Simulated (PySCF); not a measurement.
Gas-phase reaction: 3 WO3 + 2 NF3 = 3 WO2F2 + 2 N + O3

Method: PySCF energies plus ideal-gas RRHO corrections (1 bar). † marks an energy on the PBE0/def2-TZVP geometry and frequencies; other levels use their own. CCSD(T) freezes the core. Open shells (unrestricted): N (multiplicity 4); the rest are closed-shell singlets. B3LYP is the form with VWN-RPA correlation. W: scalar-relativistic def2 core potential, no spin-orbit coupling. WO2F2: computed as isolated molecules; such fragments, hydroxides, amides, oligomers or adducts are transient or little studied in the gas. CCSD(T) isn't extrapolated to the basis-set limit. Strong static correlation: O3. Warning, large T1 diagnostic: O3, WO2F2, WO3 (CCSD(T)/def2-SVP†).

B3LYP/def2-TZVP† gives ΔH°(298 K) = -619 kJ.

Q: What do CCSD(T)/def2-SVP†, M06-2X/def2-TZVP†, PBE0/def2-TZVP give?

A: CCSD(T)/def2-SVP†: -764 kJ; M06-2X/def2-TZVP†: -640 kJ; PBE0/def2-TZVP: -602 kJ. For scale, ΔH°(298 K) is -619 kJ at this level, -644 kJ at ωB97M-V/def2-TZVP†, and runs from -1265 to -44 kJ over the 18 levels computed.
